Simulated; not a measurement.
A self-consistent single point of HfB₂ (P6mm, 3 atoms in the cell) with the unnamed code.

Method of the run: PBE (plane waves, PAW; the unnamed code).

```xyz
3
Lattice="1.5747 -2.7275 0.0000 1.5747 2.7275 0.0000 0.0000 0.0000 3.4904" Properties=species:S:1:pos:R:3 pbc="T T T"
Hf     0.0000     0.0000     0.0500
B      1.5747     0.9092     1.7452
B      1.5747    -0.9092     1.7452
```

Reference input (self-consistent single point, DFT, PBE, plane waves, default PAW files): basis.ecutwfc = 420 eV; kpoints.mp_grid.grid = 12 12 10; hamiltonian.xc = pbe; hamiltonian.pseudopotentials = {kind: paw} (the program's default PAW files); scf.occupations.method = gaussian; scf.occupations.width = 0.1 eV. This run's input differs from it in these lines:

Input for the unnamed code:
```diff
@@ -12,3 +12,3 @@
 kpoints:
-  mp_grid: { grid: [12, 12, 10] }
+  mp_grid: { grid: [13, 13, 10] }
 hamiltonian:
@@ -17,3 +17,3 @@
 scf:
-  occupations: { method: gaussian, width: 0.1 }
+  occupations: { method: gaussian, width: 0.3 }
 output:
```

Log, with long lists cut:

```
SCF iter   1: F=—  HF=-16036.202557 eV  |F-HF|=—  |Δ(HF+E_count)|=         —  Δρ=1.84e-3  dr2=1.56e-3  ethr=1.77e-3  ⟨swp⟩=3.8  Hψ=9640  notcnv=0
all-band conjugate gradients solve this SCF's bands
preconditioner: auto → none
SCF iter   2: F=—  HF=-16036.202225 eV  |F-HF|=—  |Δ(HF+E_count)|=   3.32e-4  Δρ=1.07e-3  dr2=6.20e-4  ethr=4.86e-6  ⟨swp⟩=2.0  Hψ=4321  notcnv=0
SCF iter   3: F=—  HF=-16036.202092 eV  |F-HF|=—  |Δ(HF+E_count)|=   1.33e-4  Δρ=5.12e-4  dr2=1.24e-4  ethr=1.94e-6  ⟨swp⟩=2.1  Hψ=4013  notcnv=0
SCF iter   4: F=—  HF=-16036.202026 eV  |F-HF|=—  |Δ(HF+E_count)|=   6.62e-5  Δρ=6.05e-5  dr2=1.09e-6  ethr=3.87e-7  ⟨swp⟩=2.0  Hψ=4540  notcnv=0
SCF iter   5: F=—  HF=-16036.202022 eV  |F-HF|=—  |Δ(HF+E_count)|=   4.31e-6  Δρ=1.88e-5  dr2=1.02e-7  ethr=3.40e-9  ⟨swp⟩=2.0  Hψ=4352  notcnv=0
SCF iter   6: F=-16036.202022 eV  HF=-16036.202022 eV  |F-HF|=9.09e-9  |Δ(HF+E_count)|=   1.22e-8  Δρ=7.07e-6  dr2=1.48e-8  ethr=3.13e-10  ⟨swp⟩=5.2  Hψ=11309  notcnv=0
SCF 1 converged in 6 iterations: F = -16036.202022 eV  dr2 = 1.48e-8
Free energy (F): -16036.202022 eV
Internal energy: -16036.190737 eV  (E = F + TS)
E sigma→0 (E₀):  -16036.196379 eV
Entropy (-TS):   -0.011285 eV (-3.762 meV/atom)
Fermi energy:    20.388459 eV
--- Forces (eV/Å), atoms counted from 1 ---
  atom   1  Hf     0.00000000     0.00000000    -0.75576260
  atom   2  B     -0.00000000     0.00000000     0.37785518
  atom   3  B      0.00000000     0.00000000     0.37785518
--- Stress (GPa, compression-positive) ---
       -0.671226       0.000000      -0.000000
        0.000000      -0.671226       0.000000
       -0.000000       0.000000      -0.382119
  P = ⅓ Tr σ = -0.5749 GPa (-5.749 kbar)
  The stress holds the Pulay correction. Without it, at fixed plane waves, as pw.x and ABINIT print it: P = -0.7636 GPa
```

The run converged in 6 iterations. Against the reference run the free energy goes down by 1.4 meV/atom, the pressure moves little (-0.60 to -0.57 GPa) and the largest force hardly changes (0.757 to 0.756 eV/Å).

The starting cell has typed, rounded lattice constants, without a prior relaxation at this level. Its lattice was rescaled by up to half a per cent. One atom was moved a little off its site on purpose. The unnamed code's pressure includes its estimate of the finite-basis (Pulay) stress.
